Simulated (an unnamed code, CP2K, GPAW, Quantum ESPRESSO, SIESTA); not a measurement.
# Code comparison for Al₂Cu (P1, 3 atoms in the cell)

Self-consistent single point, at a second geometry (lattice scaled by 0.98). First geometry:

```
CELL_PARAMETERS angstrom
      4.10518     0.00000     0.00000
      0.00000     4.10518     0.00000
      0.00000     0.00000     2.89131
ATOMIC_POSITIONS crystal
  Al 0.51385 0.00099 0.48325
  Al 0.97680 0.52051 0.50282
  Cu 0.00935 0.97850 0.01393
```

Shared settings, as the unnamed code writes them: kpoints.mp_grid.grid = 7 7 10; scf.occupations.method = gaussian; scf.occupations.width = 0.1 eV. Potentials and cutoffs stand in the table.

| code | model | ΔF from the first geometry (meV/atom) | pressure (GPa) | largest force (eV/Å) | cutoff |
|---|---|---|---|---|---|
| CP2K | LDA (Pade form), GPW, DZVP-MOLOPT-SR-GTH basis, GTH-PADE potentials (GTH_POTENTIALS) | -3.8 | 2.42 | 1.549 | grid 600 Ry |
| unnamed code | LDA (PW92), PAW files made with PBE | -4.9 | 2.23 | 1.564 | default |
| GPAW | LDA (Perdew-Wang 92), GPAW PAW datasets LDA (gpaw-data 1.0.1) | -2.2 | 2.51 | 1.589 | 800 eV |
| Quantum ESPRESSO | LDA (PZ), GBRV 1.5 ultrasoft (LDA) pseudopotentials | -4.5 | 2.00 | 1.583 | 50 Ry |
| SIESTA | LDA PW92, numerical atomic orbitals DZP, PseudoDojo LDA standard norm-conserving potentials (rewritten from UPF to PSML) | -1.6 | 2.77 | 1.645 | grid 300 Ry |

Size of the force on each atom (eV/Å): Sizes of forces hide their directions.

| code | Al1 | Al2 | Cu3 |
|---|---|---|---|
| CP2K | 0.625 | 1.549 | 1.356 |
| unnamed code | 0.654 | 1.564 | 1.349 |
| GPAW | 0.664 | 1.589 | 1.370 |
| Quantum ESPRESSO | 0.658 | 1.583 | 1.369 |
| SIESTA | 0.705 | 1.645 | 1.390 |

On the unnamed code's run: spin polarisation is off.

The spread over the programs that give each value: ΔF from the first geometry within 3.3 meV/atom; pressure within 0.77 GPa; largest force within 0.096 eV/Å.

CP2K and SIESTA use small atom-centred bases, whose incompleteness enters pressures, forces and empty levels differently from a plane-wave cutoff. The unnamed code's pressure is given at a fixed set of plane waves, as the other plane-wave codes print theirs; with its correction for the finite basis it is 2.28 GPa. The same LDA comes in different parametrisations, which differ slightly.

The starting cell comes from a database of computed structures (which also holds hypothetical and non-ambient phases and stackings), without a prior relaxation at this level. Its atoms were displaced at random from the sites of space group no. 123. For this run, on top of that: lattice scaled by 0.98.

Keys are those of the unnamed code.
